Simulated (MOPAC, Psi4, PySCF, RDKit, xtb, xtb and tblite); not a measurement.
Two geometries of SMILES O=CCCO (C₃H₆O₂), relaxed at GFN2-xTB with one dihedral held; other torsions can differ between them too.

Structure A

```
11

O      2.0680    -0.5178     1.3199
C      1.3484     0.0678     0.5571
C      0.3331    -0.5830    -0.3360
C     -0.2258    -1.8769     0.2828
O      0.7474    -2.8715     0.4210
H      1.4165     1.1673     0.4471
H      0.8421    -0.8297    -1.2730
H     -0.4740     0.1141    -0.5614
H     -0.6816    -1.6366     1.2555
H     -0.9991    -2.2929    -0.3683
H      1.4627    -2.5063     0.9636
```

Structure B

```
11

O      1.9452    -0.3851     1.4970
C      1.4051     0.1030     0.5460
C      0.3518    -0.5810    -0.2859
C     -0.4082     0.3916    -1.1892
O     -1.0449     1.4170    -0.4692
H      1.6600     1.1208     0.1964
H     -0.3302    -1.1169     0.3801
H      0.8551    -1.3319    -0.9010
H      0.2861     0.9005    -1.8625
H     -1.1353    -0.1652    -1.7980
H     -1.6708     1.0275     0.1519
```

Which is lower in energy at the level DF-MP2 (frozen core)/cc-pVTZ // GFN2-xTB (Psi4), and by how much?

A is lower, by 11.83 kJ/mol (dihedral O1–C2–C3–C4: 30° in A, 165° in B).

E(B) − E(A) in kJ/mol at the other levels, on the same two geometries: GFN2-xTB (xtb and tblite) 7.00; MMFF94 // GFN2-xTB (RDKit) 9.55; B3LYP/def2-TZVP // GFN2-xTB (Psi4) 10.02; B3LYP-D3(BJ)/def2-TZVP // GFN2-xTB (Psi4) 11.18; PBE/def2-TZVP // GFN2-xTB (Psi4) 11.13; PBE-D3(BJ)/def2-TZVP // GFN2-xTB (Psi4) 11.75; HF/cc-pVTZ // GFN2-xTB (Psi4) 8.03; UFF // GFN2-xTB (RDKit) -28.03; AM1, restricted, heats of formation // GFN2-xTB (MOPAC) 4.06; PM6, restricted, heats of formation // GFN2-xTB (MOPAC) 0.60; GFN1-xTB // GFN2-xTB (xtb) 11.10; restricted B3LYP/6-31G*, spherical d // GFN2-xTB (PySCF) 16.00; restricted LDA (SVWN5)/6-31G*, spherical d // GFN2-xTB (PySCF) 23.37; restricted B3LYP/LANL2DZ // GFN2-xTB (PySCF) 9.78; restricted M06-2X/6-31G*, spherical d // GFN2-xTB (PySCF) 16.67.
